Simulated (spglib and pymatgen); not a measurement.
Space group P2/c (No. 13); a = 7.622 Å, b = 5.337 Å, c = 11.357 Å, α = γ = 90.00°, β = 104.50°

```json
[
 {"atom": "Dy", "site": "2e", "symmetry": "2", "x": "0.0000", "y": "0.7376", "z": "0.2500"},
 {"atom": "Dy", "site": "4g", "symmetry": "1", "x": "0.2025", "y": "0.1874", "z": "0.0776"},
 {"atom": "Dy", "site": "2f", "symmetry": "2", "x": "0.5000", "y": "0.6825", "z": "0.2500"},
 {"atom": "W", "site": "4g", "symmetry": "1", "x": "0.2784", "y": "0.2537", "z": "0.3865"},
 {"atom": "O", "site": "4g", "symmetry": "1", "x": "0.0625", "y": "0.0388", "z": "0.3962"},
 {"atom": "O", "site": "4g", "symmetry": "1", "x": "0.1488", "y": "0.5242", "z": "0.4301"},
 {"atom": "O", "site": "4g", "symmetry": "1", "x": "0.2139", "y": "0.4624", "z": "0.2284"},
 {"atom": "O", "site": "4g", "symmetry": "1", "x": "0.2897", "y": "0.0148", "z": "0.7717"},
 {"atom": "O", "site": "4g", "symmetry": "1", "x": "0.3660", "y": "0.1523", "z": "0.5482"},
 {"atom": "O", "site": "4g", "symmetry": "1", "x": "0.4899", "y": "0.3587", "z": "0.1126"}
]
```

**Question.** Which lines does a powder of this crystal give with Cu Kα1 radiation (λ = 1.54056 Å)?

**Answer.** Simulated powder pattern, Cu Kα1, λ = 1.54056 Å (kinematic, ideal powder, no thermal factors, no anomalous dispersion; the 30 strongest lines at most, above 1 %, up to 2θ = 90°):

```csv
2θ (°),d (Å),I/Imax (%),hkl
23.21,3.829,4.5,(012)
24.10,3.690,8.9,(200)
25.46,3.495,5.2,(-2 0 2)
28.84,3.093,100,(-2 1 1)
29.54,3.021,97,(013)
32.15,2.782,12,(211)
32.41,2.760,21,(202)
33.56,2.668,24,(020)
34.29,2.613,4.9,(113)
35.47,2.528,21,(-2 0 4)
45.43,1.995,5.5,(-2 2 3)
45.80,1.980,5.2,(204)
47.34,1.918,17,(222)
47.88,1.898,10,(-4 0 2)
49.36,1.845,7.7,(400)
49.63,1.835,23,(-2 2 4)
49.71,1.833,11,(006)
52.47,1.743,8.2,(-4 1 3)
55.21,1.662,5.0,(411)
56.46,1.628,6.3,(215)
57.14,1.611,7.6,(-2 3 1)
57.54,1.600,7.4,(033)
57.96,1.590,4.9,(224)
59.28,1.557,10,(-4 1 5)
59.74,1.547,4.7,(-4 2 2)
60.48,1.530,11,(-2 1 7)
61.01,1.517,5.8,(420)
61.32,1.511,5.0,(026)
64.32,1.447,8.1,(413)
78.00,1.224,5.9,(-6 1 1)+(-2 1 9)
```

Coordinates from mp-770559 of the Materials Project (computed, not measured). (spglib and pymatgen; tolerance 0.01 Å.)
